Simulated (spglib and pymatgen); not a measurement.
Given:

```xyz
12
Lattice="5.5203 0.0000 0.0000 0.0000 5.6248 0.0000 -2.5787 0.0000 4.8263" Properties=species:S:1:pos:R:3 pbc="T T T"
Li     2.1155     3.3453     1.2066
Li     0.8261     2.2795     3.6197
Fe    -1.9340     0.8072     3.6197
Fe    -0.6447     4.8176     1.2066
F      1.0460     4.9720     0.1247
F      1.8956     0.6528     4.7016
F      3.1850     4.9720     2.2884
F     -0.2434     0.6528     2.5378
F     -0.9358     2.0682     4.6110
F      3.8774     3.5566     0.2153
F      2.5880     2.0682     2.6284
F      0.3536     3.5566     2.1979
```

Task: What is the symmetry of this crystal? Give space group, standard cell and sites.

Result: Monoclinic, point group 2/m, Pearson symbol mP12; the primitive cell holds 12 atoms. Sites, in one of the equivalent choices of origin:

Space group P2/c (No. 13); a = 5.5203 Å, b = 5.6248 Å, c = 5.4720 Å, α = γ = 90.00°, β = 118.12°

```csv
atom,site,symmetry,x,y,z
Li,2f,2,0.5000,0.5947,0.2500
Fe,2e,2,0.0000,0.1435,0.7500
F,4g,1,0.2016,0.1161,0.5258
F,4g,1,0.2768,0.6323,0.4554
```

The structure is the DFT-relaxed one (GGA, GGA+U or r2SCAN) of Materials Project entry mp-2411702. By spglib and pymatgen, symprec 0.01 Å.
